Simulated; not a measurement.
## Unnamed-code run on LaRh₂Sb₂ (P1, 5 atoms in the cell): self-consistent single point

Method of the run: PBE (plane waves, PAW; the unnamed code).

This input was run:

Input for the unnamed code:
```yaml
# La(SbRh)2
crystal:
  lattice:
    - [-2.21176400, 2.21176400, 7.27201300]
    - [2.21176400, -2.21176400, 7.27201300]
    - [2.21176400, 2.21176400, -7.27201300]
  atoms:
    - { symbol: La, position: [0.00977800, -0.01806500, -0.00645400] }
    - { symbol: Rh, position: [0.76140500, 0.26552600, 0.51436800] }
    - { symbol: Rh, position: [0.23440500, 0.76798300, 0.49577900] }
    - { symbol: Sb, position: [0.35074900, 0.32519100, -0.02000800] }
    - { symbol: Sb, position: [0.64366300, 0.65936500, 0.01631500] }
basis:
  ecutwfc: 420.0
kpoints:
  mp_grid: { grid: [5, 5, 7] }
hamiltonian:
  xc: pbe
  pseudopotentials: { kind: paw }
scf:
  occupations: { method: gaussian, width: 0.272 }
output:
  forces: true
  eigenvalues: true
  stress: true
```

Output (repeated stretches shortened):

```
WARN dft: RAYON_NUM_THREADS=1 ignored (pool sized by the plan → 1); use --threads N
basis.fft_grid_basis auto: the FFT boxes are laid along the combinations [[1, 0, 1], [0, 1, 1], [0, 0, 1]] of the cell's own vectors, 4.424, 4.424 and 7.916 Å …
Pseudopotentials: kind: paw
Pseudopotential: La, paw, valence charge 11
Pseudopotential: Rh, paw, valence charge 17
Pseudopotential: Sb, paw, valence charge 15
Crystal: 5 atoms, lattice volume = 142.296 Å³
Basis set: ecut = 420 eV, 2793 PW (Γ), FFT grids on a1+a3, a2+a3, a3, exchange–correlation on 60×60×108 points (8 copies of the dense FFT grid, shifted against one another)
Bands: 45, of which v1, the nominal top of the filled ones, is band 38 counted from 1 (37 counted from 0)
Symmetry: 1 space group operations
Space group: P1 (ITA 1), of the structure as read, at distance tolerance 5.2e-5 Å
k-points: 88 of 175 (time reversal used)
Initial density: superposition of atomic densities (neutral atoms: chi_scale 0, normalization atom), corrected by the library's trained network
Initial wavefunctions: pseudopotential atomic-orbital guess
Eigensolver: davidson
Functional: x = pbe(κ = 0.804, μ = 0.2195149727645171), c = pbe(β = 0.06672455060314922)
SCF iter   1: F=—  HF=-32026.961255 eV  |F-HF|=—  |Δ(HF+E_count)|=         —  Δρ=3.58e-3  dr2=1.94e-2  ethr=1.77e-3  ⟨swp⟩=5.9  Hψ=13138  notcnv=0
all-band conjugate gradients solve this SCF's bands
preconditioner: auto → Kerker (q_TF=auto, 2.452 Å⁻¹)
SCF iter   2: F=—  HF=-32026.961535 eV  |F-HF|=—  |Δ(HF+E_count)|=   2.80e-4  Δρ=1.62e-3  dr2=4.16e-3  ethr=2.58e-5  ⟨swp⟩=2.0  Hψ=7969  notcnv=0
SCF iter   3: F=—  HF=-32026.961220 eV  |F-HF|=—  |Δ(HF+E_count)|=   3.14e-4  Δρ=4.71e-4  dr2=8.99e-4  ethr=5.54e-6  ⟨swp⟩=2.0  Hψ=5262  notcnv=0
SCF iter   4: F=—  HF=-32026.961174 eV  |F-HF|=—  |Δ(HF+E_count)|=   4.66e-5  Δρ=1.77e-4  dr2=6.41e-5  ethr=1.20e-6  ⟨swp⟩=2.0  Hψ=5334  notcnv=0
SCF iter   5: F=—  HF=-32026.961175 eV  |F-HF|=—  |Δ(HF+E_count)|=   1.63e-6  Δρ=6.37e-5  dr2=1.37e-5  ethr=8.55e-8  ⟨swp⟩=2.1  Hψ=7068  notcnv=0
SCF iter   6: F=—  HF=-32026.961175 eV  |F-HF|=—  |Δ(HF+E_count)|=   9.29e-7  Δρ=2.27e-5  dr2=1.53e-6  ethr=1.82e-8  ⟨swp⟩=2.0  Hψ=5992  notcnv=0
SCF iter   7: F=—  HF=-32026.961174 eV  |F-HF|=—  |Δ(HF+E_count)|=   5.33e-8  Δρ=8.12e-6  dr2=1.63e-7  ethr=2.04e-9  ⟨swp⟩=2.1  Hψ=6731  notcnv=0
SCF iter   8: F=-32026.961174 eV  HF=-32026.961174 eV  |F-HF|=1.98e-9  |Δ(HF+E_count)|=   1.92e-8  Δρ=3.13e-6  dr2=2.25e-8  ethr=1.33e-10  ⟨swp⟩=7.1  Hψ=16967  notcnv=0
SCF 1 converged in 8 iterations: F = -32026.961174 eV  dr2 = 2.25e-8
SCF converged after 8 iterations
Free energy (F): -32026.961174 eV
Harris-Foulkes:  -32026.961174 eV  (|F-HF|=1.98e-9)
Internal energy: -32026.762414 eV  (E = F + TS)
E sigma→0 (E₀):  -32026.861794 eV
Entropy (-TS):   -0.198761 eV (-39.752 meV/atom)
Fermi energy:    11.070155 eV
--- Per-component energies (eV) ---
  E_band       = -889.973071
  E_kinetic    = 1746.027785
  E_local      = -10796.600723  (includes V_loc(G=0)·N_el)
  E_nonlocal   = 1539.843508
  E_hartree    = 4559.333918
  E_xc         = -853.945770
  E_vxc        = -889.173846  (∫ρ·V_xc dr)
  E_paw        = -21749.671115  (= ΣΔE_a)
  E_vpaw       = -1608.740483  (= ΣTr[D̂ρ^β])
  E_aug_tail   = 0.001754  (compensation charges beyond the density's cutoff)
  E_ewald      = -6471.751771
  E_smearing   = -0.198761  (= −TS)
  E_closure    = -0.000000  (closes the sum)
  Σ components = -32026.961174   (vs F -32026.961174, Δ=0.00e0)
--- Forces (eV/Å), atoms counted from 1 ---
  atom   1  La    -0.03715637     0.02062826    -0.02618270
  atom   2  Rh     0.14096091    -0.27828331    -0.77384026
  atom   3  Rh    -1.32805785     0.46962332    -0.86053398
  atom   4  Sb     1.29374193     0.09522117     1.39162037
  atom   5  Sb    -0.06947149    -0.30719196     0.26903937
  max |Σ_I F_I| component: 1.03e-4 eV/Å
--- Stress (GPa, compression-positive) ---
       -7.634677       0.044205       2.338836
        0.044205      -7.800168       0.667486
        2.338837       0.667486      -9.235214
  P = ⅓ Tr σ = -8.2234 GPa (-82.234 kbar)
  The stress holds the Pulay correction. Without it, at fixed plane waves, as pw.x and ABINIT print it: P = -8.2637 GPa
--- Band table (eV; the first three rows and the last of 88) ---
  k-point 0: bands = ["-67.0590", "-67.0413", "-35.1082", "-35.0698", "-34.9765", "-34.9495", "-34.9061", "-34.8798", "-22.8296", "-17.8719", "-17.8594", "-17.8573", "-17.8400", "-17.8382", "-17.8372", "-17.8344", "-17.8242", "-17.8185", "-17.8134", [...]
  k-point 1: bands = ["-67.0585", "-67.0418", "-35.1059", "-35.0664", "-34.9835", "-34.9461", "-34.9063", "-34.8822", "-22.8268", "-17.8723", "-17.8607", "-17.8572", "-17.8398", "-17.8382", "-17.8371", "-17.8346", "-17.8239", "-17.8187", "-17.8131", [...]
  k-point 2: bands = ["-67.0576", "-67.0427", "-35.1119", "-35.0522", "-34.9998", "-34.9379", "-34.9062", "-34.8834", "-22.8204", "-17.8735", "-17.8636", "-17.8568", "-17.8396", "-17.8384", "-17.8372", "-17.8350", "-17.8233", "-17.8190", "-17.8124", [...]
  k-point 87: bands = ["-67.0575", "-67.0428", "-35.1155", "-35.0443", "-35.0002", "-34.9454", "-34.9059", "-34.8800", "-22.8198", "-17.8741", "-17.8632", "-17.8568", "-17.8394", "-17.8383", "-17.8374", "-17.8350", "-17.8232", "-17.8190", [...]
```

The run converged in 8 iterations.

The starting cell was generated: these elements placed on a structure prototype, without a prior relaxation; it need not be a known phase or ordering of this composition. Its atoms were displaced at random. Spin-orbit coupling is off. Spin polarisation is off. With a pressure of about -8 GPa the cell is away from its equilibrium volume at this level. Forces in this geometry exceed 1 eV/Å. The unnamed code's pressure includes its estimate of the finite-basis (Pulay) stress.

Cost on one core of a shared machine: roughly 60 s.
